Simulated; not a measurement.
DFT, PBE, plane waves, the program's default PAW files: Mg(ScSe2)2 (from the phase in space group 227, mp-1001019) (Mg2Sc4Se8), 14 atoms. Basis and mesh were picked for this test and aren't claimed converged.

```
Item                                                     Result
------------------------------  -------------------------------
cell                            7.91, 7.91, 7.91 Å; 60, 60, 60°
task                                               single point
k mesh                                                    4×4×4
hamiltonian.xc                                              pbe
kind of files                                               paw
scf.occupations.method                              fermi_dirac
scf.occupations.width                                   0.05 eV
output.forces                                              true
binding of workers (--pin)                                  off
k-point pools (--kpoint-pools)                                1
memory maximum (--max-ram)                                 8GiB
accuracy                                       medium (default)
basis.precision                                  auto (default)
basis.xc_grid                                       2 (default)
scf.mixing.algorithm                             auto (default)
scf.mixing.preconditioner                        auto (default)
scf.convergence.dr2_threshold             3.49578e-07 (default)
scf.lower_state_search                          light (default)
k-points after symmetry                                       8
bands at the start                                          110
electrons                                                   192
plane waves at Γ                                           6855
cutoff (eV)                                                 420
FFT grid                                               54×54×54
symmetry operations                                          48
```

One run each.

All on 4 threads. Base settings, kept where nothing else is said: scf.eigensolver.kind = auto (default), scf.eigensolver.mixed_precision = false (default), scf.eigensolver.cushion = auto (default), scf.eigensolver.full_accuracy = false (default), scf.algorithm = auto (default) (scf.eigensolver.max_subspace_factor, scf.eigensolver.real_solve not set). The settings tried:
- scf.eigensolver.kind = davidson, scf.eigensolver.mixed_precision = true
- scf.eigensolver.full_accuracy = true
- the base settings
- scf.eigensolver.real_solve = false
- scf.eigensolver.kind = davidson, scf.eigensolver.max_subspace_factor = 6
- scf.algorithm = direct_min
- scf.eigensolver.kind = davidson, scf.eigensolver.max_subspace_factor = 2
- scf.eigensolver.mixed_precision = true
- scf.eigensolver.kind = davidson, scf.eigensolver.cushion = true
- scf.eigensolver.kind = davidson
- scf.algorithm = density_mixing

Which settings need the fewest applications of H to a band, which the most, and do any fail to converge?

Fewest applications of H to a band, with those close behind: scf.eigensolver.real_solve = false (12710); the base settings (12767); scf.algorithm = density_mixing (12767). Most among those that reach the base run's result: scf.algorithm = direct_min (46460). All converged.

```csv
setting,applications of H to a band,"SCF iterations (all cycles of the run, searches included)",end
scf.eigensolver.real_solve = false,12710,6,converged
the base settings,12767,6,converged
scf.algorithm = density_mixing,12767,6,converged
"scf.eigensolver.kind = davidson, scf.eigensolver.mixed_precision = true",18426,6,converged
scf.eigensolver.mixed_precision = true,18426,6,converged
scf.eigensolver.kind = davidson,18615,6,converged
"scf.eigensolver.kind = davidson, scf.eigensolver.max_subspace_factor = 6",18615,6,converged
"scf.eigensolver.kind = davidson, scf.eigensolver.cushion = true",19655,6,converged
"scf.eigensolver.kind = davidson, scf.eigensolver.max_subspace_factor = 2",25140,7,converged
scf.eigensolver.full_accuracy = true,26025,6,converged
scf.algorithm = direct_min,46460,6,converged
```

An iteration's cost differs between solvers, so these counts don't give the time.

Keys are those of the program.
